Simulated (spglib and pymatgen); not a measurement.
Simulated powder pattern, Fe Kα, λ = 1.93735 Å (kinematic, ideal powder, no thermal factors, no anomalous dispersion; the 14 strongest lines at most, above 1 %, up to 2θ = 90°):

```tsv
2θ (°)	I/Imax (%)
23.65	39
25.97	17
40.08	4.6
44.44	7.2
47.24	13
48.39	100
48.55	99
53.42	38
58.13	60
61.51	5.6
64.72	5.2
82.88	43
86.54	9.9
87.03	9.8
```

Problem. Which structure gives this pattern?
A) NaSn2Pd3, P6mm (No. 183), a = b = 5.7711 Å, c = 4.2624 Å, α = β = 90.00°, γ = 120.00°
B) NaH2Pd3, Cmmm (No. 65), a = 5.6531 Å, b = 8.6206 Å, c = 2.8136 Å, α = β = γ = 90.00°
C) Cs2H4Pd, P4₂/mnm (No. 136), a = b = 6.2729 Å, c = 8.9767 Å, α = β = γ = 90.00°
D) LiHPd, P4/mmm (No. 123), a = b = 2.7795 Å, c = 3.9043 Å, α = β = γ = 90.00°

Solution. B, NaH2Pd3, Cmmm (No. 65), a = 5.6531 Å, b = 8.6206 Å, c = 2.8136 Å, α = β = γ = 90.00°

Other candidates: NaSn2Pd3, DFT-relaxed, Materials Project mp-1220866; Cs2H4Pd, DFT-relaxed, Materials Project mp-1183735; LiHPd, DFT-relaxed, Materials Project mp-1018133.

Structure: Materials Project mp-643273, relaxed with DFT. Worked out with spglib and pymatgen to 0.01 Å.
